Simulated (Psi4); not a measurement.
H2Al (SMILES [AlH2]), doublet, geometry from GFN2-xTB (such geometries of metal compounds can be far from the true shape) (the spin is typed, not shown lowest); BLYP/6-311G** (Psi4).

Input for Psi4:
```
memory 2 GB

molecule {
0 2
  Al    0.09151166    0.02167577    0.06206642
  H    -0.32072277   -1.44610830   -0.35174611
  H    -0.86892878    1.16432324   -0.45511737
}

set basis 6-311g**
set reference uks

energy('blyp')
print_variables()
```

Problem. Predict the main parts of the log of this Psi4 run.

Solution. 
```
   => Loading Basis Set <=

    Name: 6-311G**
    Role: ORBITAL
    Keyword: BASIS

         ---------------------------------------------------------
                                   SCF
               by Justin Turney, Rob Parrish, Andy Simmonett
                          and Daniel G. A. Smith
                              UKS Reference
         ---------------------------------------------------------

  ==> Geometry <==

    Molecular point group: cs
    Full point group: Cs

    Geometry (in Angstrom), charge = 0, multiplicity = 2:

       Center              X                  Y                   Z               Mass
    ------------   -----------------  -----------------  -----------------  -----------------
         AL           0.057639173885     0.011338312188     0.000000000000    26.981538530000
         H           -0.513947194666    -1.461365709228     0.000000000000     1.007825032230
         H           -1.029171443272     1.157815889186     0.000000000000     1.007825032230

  Running in cs symmetry.

  Rotational constants: A =     12.58535  B =      4.69485  C =      3.41931 [cm^-1]
  Rotational constants: A = 377299.26152  B = 140748.10242  C = 102508.30098 [MHz]
  Nuclear repulsion =    8.907670687859879

  Charge       = 0
  Multiplicity = 2
  Electrons    = 15
  Nalpha       = 8
  Nbeta        = 7

  ==> Algorithm <==

  SCF Algorithm Type is DF.
  DIIS enabled.
  MOM disabled.
  Fractional occupation disabled.
  Guess Type is SAD.
  Energy threshold   = 1.00e-06
  Density threshold  = 1.00e-06
  Integral threshold = 1.00e-12

  ==> Primary Basis <==

  Basis Set: 6-311G**
    Blend: 6-311G**
    Number of shells: 20
    Number of basis functions: 38
    Number of Cartesian functions: 39
    Spherical Harmonics?: true
    Max angular momentum: 2

  ==> DFT Potential <==

   => LibXC <=

    Version 7.1.2
    S. Lehtola, C. Steigemann, M. J. T. Oliveira, and M. A. L. Marques,  SoftwareX 7, 1–5 (2018) (10.1016/j.softx.2017.11.002)

   => Composite Functional: BLYP <=

    BLYP GGA Exchange-Correlation Functional

    P.J. Stephens et. al., J. Phys. Chem., 98, 11623-11627, 1994
    B. Miehlich et. al., Chem. Phys. Lett., 157(3), 200-206 1989

    Deriv               =              1
    GGA                 =           TRUE
    Meta                =          FALSE

    Exchange Hybrid     =          FALSE
    MP2 Hybrid          =          FALSE

   => Exchange Functionals <=

    1.0000     XC_GGA_X_B88

   => Correlation Functionals <=

    1.0000     XC_GGA_C_LYP

   => LibXC Density Thresholds  <==

    XC_GGA_C_LYP:  1.00E-14
    XC_GGA_X_B88:  1.00E-15

   => Molecular Quadrature <=

    Radial Scheme          =       TREUTLER
    Pruning Scheme         =           NONE
    Nuclear Scheme         =       TREUTLER

    Blocking Scheme        =         OCTREE
    BS radius alpha        =              1
    Pruning alpha          =              1
    Radial Points          =             75
    Spherical Points       =            302
    Total Points           =          66102
    Total Blocks           =            563
    Max Points             =            256
    Max Functions          =             38
    Weights Tolerance      =       1.00E-15

   => Loading Basis Set <=

    Name: (6-311G** AUX)
    Role: JKFIT
    Keyword: DF_BASIS_SCF

  ==> Integral Setup <==

  SCF_SUBTYPE=INCORE selected. In-core MEM_DF algorithm will be used.
  Using in-core AOs.

  ==> MemDFJK: Density-Fitted J/K Matrices <==

    J tasked:                   Yes
    K tasked:                    No
    wK tasked:                   No
    Algorithm:                 Core
    Schwarz Cutoff:           1E-12
    Mask sparsity (%):       0.0000
    Fitting Condition:        1E-10

   => Auxiliary Basis Set <=

  Basis Set: (6-311G** AUX)
    Blend: CC-PVTZ-JKFIT
    Number of shells: 57
    Number of basis functions: 181
    Number of Cartesian functions: 215
    Spherical Harmonics?: true
    Max angular momentum: 4

  Minimum eigenvalue in the overlap matrix is 2.3627189548E-02.
  Reciprocal condition number of the overlap matrix is 5.7183141689E-03.
    Using symmetric orthogonalization.

  ==> Pre-Iterations <==

  SCF Guess: Superposition of Atomic Densities via on-the-fly atomic UHF (no occupation information).

   -------------------------
    Irrep   Nso     Nmo
   -------------------------
     A'        29      29
     A"         9       9
   -------------------------
    Total      38      38
   -------------------------

  ==> Iterations <==

                           Total Energy        Delta E     RMS |[F,P]|

   @DF-UKS iter SAD:  -243.22605394348142   -2.43226e+02   0.00000e+00
   @DF-UKS iter   1:  -243.50433906557538   -2.78285e-01   1.02861e-02 DIIS/ADIIS
   @DF-UKS iter   2:  -243.53710715879780   -3.27681e-02   6.80187e-03 DIIS/ADIIS
   @DF-UKS iter   3:  -243.56165873542639   -2.45516e-02   4.79676e-04 DIIS/ADIIS
   @DF-UKS iter   4:  -243.56186919280407   -2.10457e-04   2.14771e-04 DIIS/ADIIS
   @DF-UKS iter   5:  -243.56189952707592   -3.03343e-05   3.10710e-05 DIIS
   @DF-UKS iter   6:  -243.56190020209215   -6.75016e-07   2.98156e-06 DIIS
   @DF-UKS iter   7:  -243.56190021374960   -1.16574e-08   8.44415e-07 DIIS
  Energy and wave function converged.

  ==> Post-Iterations <==

   Electrons on quadrature grid:
      Nalpha   =    8.0000015995 ; deviation = 1.599e-06
      Nbeta    =    7.0000013262 ; deviation = 1.326e-06
      Ntotal   =   15.0000029257 ; deviation = 2.926e-06

   @Spin Contamination Metric:   8.890214197E-04
   @S^2 Expected:                7.500000000E-01
   @S^2 Observed:                7.508890214E-01
   @S   Expected:                5.000000000E-01
   @S   Observed:                5.000000000E-01

    Orbital Energies [Eh]
    ---------------------

    Alpha Occupied:

[...]
    Alpha Virtual:

[...]
    Beta Occupied:

[...]
       6Ap    -0.257702

    Beta Virtual:

[...]
      29Ap   119.316523

    Final Occupation by Irrep:
             Ap   App
    DOCC [     6,    1 ]
    SOCC [     1,    0 ]
    NA   [     7,    1 ]
    NB   [     6,    1 ]

  @DF-UKS Final Energy:  -243.56190021374960

   => Energetics <=

    Nuclear Repulsion Energy =              8.9076706878598788
    One-Electron Energy =                -355.7623381406059480
    Two-Electron Energy =                 122.6445948682884648
    DFT Exchange-Correlation Energy =     -19.3518276292919893
    Empirical Dispersion Energy =           0.0000000000000000
    VV10 Nonlocal Energy =                  0.0000000000000000
    Total Energy =                       -243.5619002137495954

  UHF NO Occupations:
  HONO-2 :    5 Ap 1.9999040
  HONO-1 :    6 Ap 1.9996527
  HONO-0 :    7 Ap 1.0000000
  LUNO+0 :    8 Ap 0.0003473
  LUNO+1 :    9 Ap 0.0000960
  LUNO+2 :    2App 0.0000006
  LUNO+3 :   10 Ap 0.0000004

Computation Completed

Properties will be evaluated at   0.000000,   0.000000,   0.000000 [a0]

Properties computed using the SCF density matrix

 Multipole Moments:

 ------------------------------------------------------------------------------------
     Multipole            Electronic (a.u.)      Nuclear  (a.u.)        Total (a.u.)
 ------------------------------------------------------------------------------------

 L = 1.  Multiply by 2.5417464519 to convert [e a0] to [Debye]
 Dipole X            :          1.7497717           -1.5000823            0.2496894
 Dipole Y            :          0.3442009           -0.2950841            0.0491169
 Dipole Z            :          0.0000000            0.0000000            0.0000000
 Magnitude           :                                                    0.2544745

 ------------------------------------------------------------------------------------

  Variable Map:
  ----------------------------------------------------------------------------
[...]
  Array Variable Map:
  ----------------------------------------------------------------------------
[...]
[...]
```
